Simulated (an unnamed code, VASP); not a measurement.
# K2VCl6: VASP beside the unnamed code, part 2 of 2

One calculation is typed for both programs; each brings its own data sets. How far apart do they land? The cell is generated by rule, not measured, and may not be a known phase. The two relaxations start from unlike cells of this crystal (the structure described is the unnamed code's start), so only their ends are compared.

VASP 6.6.1 and the unnamed code.

So far: The structure; VASP: relaxation of cell and atoms, LDA.

The structure was built from a prototype and need not be the compound's stable phase.

## 3. The unnamed code: relaxation of cell and atoms, LDA

Level of this step: the unnamed code beside VASP: Kohn-Sham DFT, plane waves, LDA (unnamed code).

The unnamed code runs on its default PAW (the set named soft_2) files.

Its own start cell and the same functional (in two slightly different forms), mesh and smearing now go to the unnamed code, which takes its cutoff from its data sets.

input.yaml

```yaml
crystal:
  lattice:
    - [0.0, 4.9282514222, 4.9282514222]
    - [4.9282514222, 0.0, 4.9282514222]
    - [4.9282514222, 4.9282514222, 0.0]
  atoms:
    - { symbol: K, position: [0.25, 0.25, 0.25] }
    - { symbol: K, position: [0.75, 0.75, 0.75] }
    - { symbol: V, position: [0.0, 0.0, 0.0] }
    - { symbol: Cl, position: [0.2495814224, 0.2495814224, 0.7504185776] }
    - { symbol: Cl, position: [0.7504185776, 0.7504185776, 0.2495814224] }
    - { symbol: Cl, position: [0.2495814224, 0.7504185776, 0.2495814224] }
    - { symbol: Cl, position: [0.7504185776, 0.2495814224, 0.7504185776] }
    - { symbol: Cl, position: [0.7504185776, 0.2495814224, 0.2495814224] }
    - { symbol: Cl, position: [0.2495814224, 0.7504185776, 0.7504185776] }
kpoints:
  mp_grid: { grid: [4, 4, 4] }
hamiltonian:
  xc: lda
scf:
  occupations: { method: fermi_dirac, width: 0.02 }
relax:
  f_tol: 0.01
  max_steps: 80
  cell: {}
output:
  write_density: true
  write_potential: true
  elf: true
  volumetric_format: npy
```

On the command line:

```
> dft run input.yaml --threads 4 --pin off --max-ram 14745MiB --backend cpu --events-out ev --progress --plain --runs-dir out
```

Numbers of over 12 decimals in the logs are rounded to 6 here.

Log:

```text
Engine: dft, aarch64-unknown-linux-gnu
Pseudopotentials: kind: paw
Pseudopotential: K, paw, valence charge 9, recommended cutoff 420 eV (normal), K.paw
Pseudopotential: V, paw, valence charge 13, recommended cutoff 420 eV (normal), V.paw
Pseudopotential: Cl, paw, valence charge 7, recommended cutoff 420 eV (normal), Cl.paw
Functional definition: SPW92
  exchange = slater_x
  correlation = pw_c
Crystal: 9 atoms, lattice volume = 239.391 Å³
Basis set: ecut = 420 eV, 4645 PW (Γ)
Bands: 46, of which v1, the nominal top of the filled ones, is band 37 counted from 1 (36 counted from 0)
Symmetry: 48 space group operations
Space group: Fm-3m (ITA 225), of the structure as read, at distance tolerance 6.2e-5 Å
k-points: 8 of 64
Non-local potential: K, projectors of the file, l = 0: 3, l = 1: 2, l = 2: 2
Non-local potential: V, projectors of the file, l = 0: 3, l = 1: 2, l = 2: 3, l = 3: 1
Non-local potential: Cl, projectors of the file, l = 0: 2, l = 1: 2, l = 2: 2
PAW form: soft (Blöchl's): semilocal exchange-correlation on the pseudo side does not see the compensation charge
PAW frozen core: K, regenerated for the run's functional, and the local potential with it (the file was generated under x = pbe(κ = 0.804, μ = 0.219515), c = pbe(β = 0.066725))
PAW frozen core: V, regenerated for the run's functional, and the local potential with it (the file was generated under x = pbe(κ = 0.804, μ = 0.219515), c = pbe(β = 0.066725))
PAW frozen core: Cl, regenerated for the run's functional, and the local potential with it (the file was generated under x = pbe(κ = 0.804, μ = 0.219515), c = pbe(β = 0.066725))
PAW one-centre angular grid: K, 110 points (default); XC on 64 Gauss nodes
PAW one-centre angular grid: V, 590 points (default); XC on 64 Gauss nodes
PAW one-centre angular grid: Cl, 110 points (default); XC on 64 Gauss nodes
Initial density: superposition of atomic densities (neutral atoms: chi_scale 0, normalization atom), corrected by the library's trained network
Initial wavefunctions: pseudopotential atomic-orbital guess
Functional: x = slater, c = lda
SCF iter   1: F=—  HF=-12129.951590 eV  |F-HF|=—  |Δ(HF+E_count)|=         —  Δρ=9.89e-3  dr2=4.17e-1  ethr=1.77e-3  ⟨swp⟩=9.2  Hψ=1602  notcnv=0  defer=1
preconditioner: auto → LDOS  [metal: Δε(μ)=0.012 eV  Ē_g=10.379 eV  σ=0.020 eV  W_gap=0.15  n_scr=58 (ndim 8)  ℏωp=18.7 eV  f_vac=0.034  D(μ)=18.23/eV (n_scr^D=180)  β→1.0]
SCF iter   2: F=—  HF=-12129.910504 eV  |F-HF|=—  |Δ(HF+E_count)|=   4.11e-2  Δρ=5.80e-3  dr2=1.00e-1  ethr=5.71e-4  ⟨swp⟩=2.0  Hψ=452  notcnv=0  defer=20
SCF iter   3: F=—  HF=-12129.904367 eV  |F-HF|=—  |Δ(HF+E_count)|=   6.14e-3  Δρ=3.19e-3  dr2=4.95e-2  ethr=1.37e-4  ⟨swp⟩=2.0  Hψ=397  notcnv=0  defer=20
SCF iter   4: F=—  HF=-12129.901937 eV  |F-HF|=—  |Δ(HF+E_count)|=   2.43e-3  Δρ=2.28e-3  dr2=1.98e-2  ethr=6.77e-5  ⟨swp⟩=2.0  Hψ=377  notcnv=0  defer=20
SCF iter   5: F=—  HF=-12129.899910 eV  |F-HF|=—  |Δ(HF+E_count)|=   2.03e-3  Δρ=5.26e-4  dr2=1.01e-3  ethr=2.71e-5  ⟨swp⟩=2.0  Hψ=380  notcnv=0  defer=20
SCF iter   6: F=—  HF=-12129.899832 eV  |F-HF|=—  |Δ(HF+E_count)|=   7.86e-5  Δρ=9.68e-5  dr2=2.54e-5  ethr=1.38e-6  ⟨swp⟩=2.8  Hψ=641  notcnv=0  defer=20
SCF iter   7: F=—  HF=-12129.899650 eV  |F-HF|=—  |Δ(HF+E_count)|=   1.82e-4  Δρ=4.49e-5  dr2=6.60e-6  ethr=3.48e-8  ⟨swp⟩=2.0  Hψ=646  notcnv=0  defer=20
SCF iter   8: F=—  HF=-12129.899648 eV  |F-HF|=—  |Δ(HF+E_count)|=   1.94e-6  Δρ=8.85e-6  dr2=2.36e-7  ethr=9.04e-9  ⟨swp⟩=2.0  Hψ=499  notcnv=0  defer=20
SCF iter   9: F=-12129.899648 eV  HF=-12129.899648 eV  |F-HF|=4.63e-9  |Δ(HF+E_count)|=   4.96e-8  Δρ=1.86e-6  dr2=7.96e-9  ethr=1.37e-10  ⟨swp⟩=8.0  Hψ=2183  notcnv=0
SCF 1 converged in 9 iterations: F = -12129.899648 eV  dr2 = 7.96e-9
  greatest PAW one-centre occupation: 1.000 electrons in one spin orbital (limit 2), on the V atom at site 2 (counted from 0), in its partial waves of l = 0
relax step   1: F+E_penalty+E_count = -12129.89964757 eV  Δ(F+E_penalty+E_count) = +0.000e0 eV  max|allowed force component| = 1.628e0 eV/Å  Δτ_max = 0.0000 Å  P = -7.105 GPa  Ω = 239.391 Å³  (9 SCF iters, dr2 threshold 1.00e-7 eV, accepted)
[...]
relax step   3: F+E_penalty+E_count = -12131.20798063 eV  Δ(F+E_penalty+E_count) = -1.749e-1 eV  max|allowed force component| = 1.638e-1 eV/Å  Δτ_max = 0.1091 Å  P = -0.462 GPa  Ω = 201.740 Å³  energy of the carried Pulay correction = +1.976e-3 eV  (7 SCF iters, dr2 threshold 9.00e-7 eV, accepted)
[...]
relax step   4: F+E_penalty+E_count = -12131.21328370 eV  Δ(F+E_penalty+E_count) = -5.303e-3 eV  max|allowed force component| = 6.178e-3 eV/Å  Δτ_max = 0.0109 Å  P = +0.048 GPa  Ω = 201.458 Å³  energy of the carried Pulay correction = +1.993e-3 eV  (6 SCF iters, dr2 threshold 9.00e-7 eV, accepted)
[...]
relax step   5: F+E_penalty+E_count = -12131.21207389 eV  Δ(F+E_penalty+E_count) = +1.210e-3 eV  max|allowed force component| = 6.294e-3 eV/Å  Δτ_max = 0.0000 Å  P = +0.044 GPa  Ω = 201.458 Å³  stress off target by 4.38e-2 GPa  SCF on the basis re-selected at this cell (its energy is not comparable with the rows above)  (6 SCF iters)
basis re-selected at this cell: Δ(F+E_penalty+E_count) = +1.210e-3 eV, ΔP = -0.004 GPa vs the last step (what re-selecting the basis moved, of the pressure what is left beyond the Pulay correction that the steps carried, after the strain that the cell walked since its last selection, with what the two solves' SCF thresholds leave and, on support functions, any second-order correction that the steps lacked; it is no measure of the basis error at this ecutwfc). The dense FFT grid was sized anew with the basis: this SCF ran on 45×45×45 points, the steps before it on 48×48×48, so part of this shift can come from that change (see relax.cell in the input reference). [rest of the remark cut]
SCF converged after 6 iterations
Free energy (F): -12131.212074 eV
Harris-Foulkes:  -12131.212074 eV  (|F-HF|=3.27e-11)
Internal energy: -12131.193619 eV  (E = F + TS)
E sigma→0 (E₀):  -12131.202846 eV
Entropy (-TS):   -0.018455 eV (-2.051 meV/atom)
Fermi energy:    5.167508 eV
--- Per-component energies (eV) ---
  E_band       = -558.316883
  E_kinetic    = 1811.710286
  E_local      = -4269.117508  (includes V_loc(G=0)·N_el)
  E_nonlocal   = 168.610596
  E_hartree    = 1598.236731
  E_xc         = -1031.963016
  E_vxc        = -1222.135293  (∫ρ·V_xc dr)
  E_paw        = -6295.369491  (= ΣΔE_a)
  E_vpaw       = -243.859040  (= ΣTr[D̂ρ^β])
  E_aug_tail   = 0.000826  (compensation charges beyond the density's cutoff)
  E_ewald      = -4115.306142
  E_core_change = 2.004100  (= ΣΔE_core)
  E_smearing   = -0.018455  (= −TS)
  E_closure    = -0.000000  (closes the sum)
  Σ components = -12131.212074   (vs F -12131.212074, Δ=0.00e0)
--- Forces (eV/Å), atoms counted from 1 ---
  atom   1  K     -0.00000000    -0.00000000    -0.00000000
  atom   2  K      0.00000000     0.00000000    -0.00000000
  atom   3  V     -0.00000000     0.00000000    -0.00000000
  atom   4  Cl     0.00000000     0.00000000     0.00629435
  atom   5  Cl    -0.00000000    -0.00000000    -0.00629435
  atom   6  Cl    -0.00000000     0.00629435     0.00000000
  atom   7  Cl    -0.00000000    -0.00629435    -0.00000000
  atom   8  Cl     0.00629435    -0.00000000     0.00000000
  atom   9  Cl    -0.00629435     0.00000000    -0.00000000
  max |Σ_I F_I| component: 2.23e-17 eV/Å
--- Stress (GPa, compression-positive) ---
        0.043806      -0.000000      -0.000000
       -0.000000       0.043806      -0.000000
       -0.000000      -0.000000       0.043806
  P = ⅓ Tr σ = 0.0438 GPa (0.438 kbar)
--- Band table (eV; the first three rows and the last of 8) ---
  k-point 0: bands = [... 33 lower, 3.7367, 3.7367, 3.7367, 5.0567, 5.0567, 5.0567, 7.8028, 7.8028, ... 5 higher]
  k-point 1: bands = [... 33 lower, 3.4444, 3.4444, 3.5651, 5.1548, 5.2087, 5.2087, 7.6237, 7.6237, ... 5 higher]
  k-point 2: bands = [... 33 lower, 3.2822, 3.3388, 3.3388, 5.2069, 5.3137, 5.3137, 7.4828, 7.4828, ... 5 higher]
  k-point 7: bands = [... 33 lower, 2.8667, 3.2434, 3.2434, 5.3270, 5.3270, 5.5793, 7.0675, 7.5633, ... 5 higher]
--- Relaxed structure (4 steps of the walk, 4 accepted, 1 SCFs on fresh bases) ---
  F+E_penalty+E_count = -12131.21207389 eV   max|allowed force component| = 6.294e-3 eV/Å   (the final SCF, on the basis selected at the relaxed cell)
  cell:  # Å, volume = 201.4580 Å³
    - [0, 4.652841, 4.652841]
    - [4.652841, 0, 4.652841]
    - [4.652841, 4.652841, 0]
  atoms:
    - { symbol: K, position: [0.25, 0.25, 0.25] }
    - { symbol: K, position: [0.75, 0.75, 0.75] }
    - { symbol: V, position: [-1.0950978386584644e-18, 4.3021700804439527e-19, -1.1733191128483623e-19] }
    - { symbol: Cl, position: [0.243898, 0.243898, 0.756102] }
    - { symbol: Cl, position: [0.756102, 0.756102, 0.243898] }
    - { symbol: Cl, position: [0.243898, 0.756102, 0.243898] }
    - { symbol: Cl, position: [0.756102, 0.243898, 0.756102] }
    - { symbol: Cl, position: [0.756102, 0.243898, 0.243898] }
    - { symbol: Cl, position: [0.243898, 0.756102, 0.756102] }
```

It took 7.6 s on 4 threads of Arm Neoverse V1, shared host; peak memory 0.63 GiB.

The column dr2 measures how far the density is from self-consistency, as an energy; F and HF (Harris–Foulkes) agree once it is small.

## 4. Comparison

Known differences besides the potentials themselves: the two LDA forms differ slightly; the cutoff is 420 eV in the unnamed code and 500 eV in VASP; VASP's log shows a relativistic correction to its local exchange, the unnamed code's none; the unnamed code adds a Pulay correction to the stress that steers its cell, VASP none. Total energies have different zeros and are not compared.

The two programs side by side:

| quantity | unnamed code | VASP | difference |
| --- | --- | --- | --- |
| volume (Å³) | 201.46 | 201.58 | -0.06 % |
| edge a after relaxation, in the typed setting (Å) | 6.580 | 6.582 | -0.02 % |

## 5. Outcome

| Item | Value |
| --- | --- |
| difference in volume (relaxation of cell and atoms, LDA) | -0.063 % |

In words: The difference in volume is -0.063 % (relaxation of cell and atoms, LDA), within the 1.2 % picked in this series as the mark of a large difference, as far as the stopping tolerances let one tell. Such differences can come from data sets, numerical settings and the points named under the comparisons, not from the functional's error against experiment.

[Lines on the potential files, build, host, timing and source positions are cut from VASP's logs without a mark.]

[Logs are printed without paths, hosts, clocks, repeated set-up lines and the standing remarks that a program may print on its own settings, such as how far it seeks lower states.]

[Hosts, paths, dates, database ids (printed as entryN), source tags and the programs' standing remarks are cut or masked in the printed files.]

[VASP runs that did not converge can be left out without a line of their own.]
